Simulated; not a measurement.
Consider C vacancy in Ti2AlC (P6_3/mmc), neutral cell. The step: one C atom jumps into the vacancy from a nearby C site; the atom moves 3.04 Å along (-0.99, 0.00, 0.00) of the unit cell; the moving atom starts with neighbours 4 Ti at 2.10, 2 Ti at 2.11 Å and ends with 4 Ti at 2.10, 2 Ti at 2.11 Å. DFT values are from the program (plane-wave PAW, 420 eV unless said) in a cell of 72 host sites, spin-restricted, static, with no finite-size correction. Forms of the defect that were not tried may lie lower. For the PBE band: the saddle point's order was not checked, and it lies on a symmetry element of the cell, where a band can be held.

```csv
Level,Forward barrier (eV),Cost of the band or of the saddle's single point
"CHGNet universal potential (has no charge state), its own band",1.56,-
"PBE, a 2×2×1 k-point mesh through Γ, band relaxed",3.63,very roughly 70 core-minutes
"PBE, a 3×3×2 k-point mesh shifted by half a step along c, same geometries",3.59,very roughly 5 core-minutes
"r2SCAN at 500 eV, a 2×2×1 k-point mesh through Γ, same geometries",?,about 4 core-minutes (a rough figure)
```

Some entries are withheld; supply them.


- r2SCAN at 500 eV, a 2×2×1 k-point mesh through Γ, same geometries, Forward barrier (eV): 3.87

The program is an electronic-structure code.
